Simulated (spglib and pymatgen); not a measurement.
```
CELL_PARAMETERS angstrom
      4.11282    -8.84045     0.00000
      4.11282     8.84045     0.00000
      0.00000     0.00000     5.13064
ATOMIC_POSITIONS crystal
  Tb 0.12760 0.87240 0.25000
  Tb 0.87240 0.12760 0.75000
  Fe 0.12490 0.37470 0.25000
  Fe 0.87510 0.62530 0.75000
  Fe 0.37470 0.12490 0.75000
  Fe 0.62530 0.87510 0.25000
  Fe 0.75040 0.75040 0.50000
  Fe 0.24960 0.24960 0.50000
  Fe 0.24960 0.24960 0.00000
  Fe 0.75040 0.75040 0.00000
  Fe 0.00000 0.50000 0.50000
  Fe 0.00000 0.50000 0.00000
  Fe 0.50000 0.00000 0.50000
  Fe 0.50000 0.00000 0.00000
  Ge 0.77700 0.52760 0.25000
  Ge 0.22300 0.47240 0.75000
  Ge 0.52760 0.77700 0.75000
  Ge 0.47240 0.22300 0.25000
  Ge 0.70480 0.29520 0.75000
  Ge 0.29520 0.70480 0.25000
  Ge 0.21090 0.78910 0.75000
  Ge 0.78910 0.21090 0.25000
  Ge 0.54040 0.45960 0.75000
  Ge 0.45960 0.54040 0.25000
  Ge 0.04160 0.95840 0.75000
  Ge 0.95840 0.04160 0.25000
```

Q: Convert this structure to an XYZ file.

A: 
```xyz
26
Lattice="4.1128 -8.8404 0.0000 4.1128 8.8404 0.0000 0.0000 0.0000 5.1306" Properties=species:S:1:pos:R:3 pbc="T T T"
Tb     4.1128     6.5844     1.2827
Tb     4.1128    -6.5844     3.8480
Fe     2.0548     2.2083     1.2827
Fe     6.1709    -2.2083     3.8480
Fe     2.0548    -2.2083     3.8480
Fe     6.1709     2.2083     1.2827
Fe     6.1725     0.0000     2.5653
Fe     2.0531     0.0000     2.5653
Fe     2.0531     0.0000     0.0000
Fe     6.1725     0.0000     0.0000
Fe     2.0564     4.4202     2.5653
Fe     2.0564     4.4202     0.0000
Fe     2.0564    -4.4202     2.5653
Fe     2.0564    -4.4202     0.0000
Ge     5.3656    -2.2048     1.2827
Ge     2.8601     2.2048     3.8480
Ge     5.3656     2.2048     3.8480
Ge     2.8601    -2.2048     1.2827
Ge     4.1128    -3.6210     3.8480
Ge     4.1128     3.6210     1.2827
Ge     4.1128     5.1115     3.8480
Ge     4.1128    -5.1115     1.2827
Ge     4.1128    -0.7143     3.8480
Ge     4.1128     0.7143     1.2827
Ge     4.1128     8.1049     3.8480
Ge     4.1128    -8.1049     1.2827
```

The structure is the DFT-relaxed one (GGA, GGA+U or r2SCAN) of Materials Project entry mp-21565. Worked out with spglib and pymatgen to 0.01 Å.
